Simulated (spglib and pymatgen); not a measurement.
Space group P4/mmm (No. 123); a = b = 5.952 Å, c = 10.953 Å, α = β = γ = 90.00°

```tsv
atom	site	symmetry	x	y	z
Ho	4i	2mm.	0.0000	0.5000	0.1951
Ga	2h	4mm	0.5000	0.5000	0.2189
Ga	2g	4mm	0.0000	0.0000	0.1949
Ga	4j	m.2m	0.2189	0.2189	0.0000
Ga	8r	..m	0.2505	0.2505	0.3846
Co	2e	mmm.	0.0000	0.5000	0.5000
Co	1c	4/mmm	0.5000	0.5000	0.0000
```

Q: Do the factor-group analysis of the Γ-point phonons.

A: Point group 4/mmm, 23 atoms in the primitive cell, 69 modes. Γ = 6A1g + 2A2g + 3B1g + 3B2g + 8Eg + A1u + 8A2u + 3B1u + 3B2u + 12Eu. Acoustic: A2u + Eu. IR active: 7A2u + 11Eu. Raman active: 6A1g + 3B1g + 3B2g + 8Eg. Silent: 2A2g + A1u + 3B1u + 3B2u. (Labels as in phonopy's character tables, standard setting.)

The structure is the DFT-relaxed one (GGA, GGA+U or r2SCAN) of Materials Project entry mp-978039. Analysis: spglib and pymatgen, 0.01 Å.
